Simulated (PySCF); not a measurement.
Gas-phase reaction: GeH₂F₂ + GeH₂ + H₂ ⇌ 2 GeH₃F

Method: PySCF energies (xtb for GFN2) plus ideal-gas RRHO corrections (1 bar). † marks an energy on the PBE0/def2-TZVP geometry and frequencies; other levels use their own. CCSD(T) freezes the core. 6-31G* has spherical d functions here. All species are closed-shell singlets. B3LYP is the form with VWN-RPA correlation. Ge: all electrons, no relativistic terms. GeH₂F₂, GeH₂: computed as isolated molecules; such fragments, hydroxides, amides, oligomers or adducts are transient or little studied in the gas. CCSD(T) isn't extrapolated to the basis-set limit; its ΔH°(298 K) is -157.3 kJ in def2-SVP and -159.9 kJ in def2-TZVPP. The harmonic model lacks anharmonicity and excited electronic states, which grow with temperature; levels with a mode under 35 cm⁻¹ are left out.

```csv
level,"ΔE electronic, kJ","ΔH°(298 K), kJ","ΔS°(298 K), J/K","ΔG°(1800 K), kJ"
B3LYP/6-31G*,-143,-128,-124,105
CCSD(T)/def2-TZVPP†,-175,-160,-124,74
GFN2-xTB,-122,-103,-126,134
HF/def2-TZVP†,-169,-154,-124,80
M06-2X/def2-TZVP†,-161,-146,-124,88
PBE/def2-SVP,-171,-156,-125,78
PBE0/def2-QZVP†,-178,-163,-124,71
r2SCAN/def2-TZVP†,-180,-165,-124,68
ωB97M-V/def2-TZVP†,-165,-149,-124,84
ωB97X-V/def2-TZVP†,-180,-165,-124,69
```
ΔH° is lowest at r2SCAN/def2-TZVP† and highest at GFN2-xTB. No reference value is set beside these.
